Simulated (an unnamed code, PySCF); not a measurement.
Reaction (SMILES): CCCF + 2 C (CH4) -> 2 CC (C2H6) [ethane] + CF (CH3F) [fluoromethane]
Each molecule is optimised on its own at B3LYP-D3(BJ)/def2-TZVP (unnamed code), one conformer each, not searched for the lowest. Frequencies are from the unnamed code or PySCF.
Geometry of the first species:
```
C
H 1 1.0935
H 1 1.0951 2 106.65
C 1 1.5122 2 108.61 3 -115.47
H 4 1.0922 1 111.64 2 58.60
H 4 1.0936 5 109.20 1 -123.78
F 4 1.4010 5 107.07 6 -115.46
C 1 1.5260 2 110.34 3 119.82
H 8 1.0902 1 110.82 2 62.56
H 8 1.0909 9 108.05 1 121.89
H 8 1.0927 9 107.88 10 116.36
```

Wanted: bond separation energy (enthalpy at 298 K, with B3LYP-D3(BJ) rigid-rotor harmonic-oscillator terms), in kcal/mol. Correlated levels leave the core frozen unless marked. Spin-orbit coupling is left out. Non-relativistic. Basis-set limits of correlation are two-point, X^-3; Hartree-Fock from the larger set. The bracket is a focal-point correction in the basis named.

From measured enthalpies of formation at 298 K: 7.4 kcal/mol (CCCF -68.3, CRC Handbook; C (CH4) -17.8, ATcT 1.112; CC (C2H6) -20.0, ATcT 1.112; CF (CH3F) -56.5, ATcT 1.112). It holds spin-orbit effects, and any other conformers, which the calculations lack, and core correlation, which the frozen-core levels lack. This is an older compilation, not checked against later work.

```
level                                                     program  bond separation energy (kcal/mol)  error against measurement
-------------------------------------------------  --------------  ---------------------------------  -------------------------
PBE0-D3(BJ)/def2-TZVPD                            unnamed + dftd3                                8.3                        0.9
B2PLYP-D3(BJ)/def2-TZVPD                          unnamed + dftd3                                8.6                        1.2
RPA@PBE/cc-pVQZ                                           unnamed                                8.2                        0.8
MP2/6-31G*                                                unnamed                               10.2                        2.8
SCS-MP2/cc-pVTZ                                           unnamed                                8.7                        1.3
CCSD/cc-pVTZ                                              unnamed                                8.8                        1.4
RI-MP2/CBS(cc-pVTZ,cc-pVQZ)+[CCSD(T)-MP2]/cc-pVTZ         unnamed                                9.0                        1.6
```
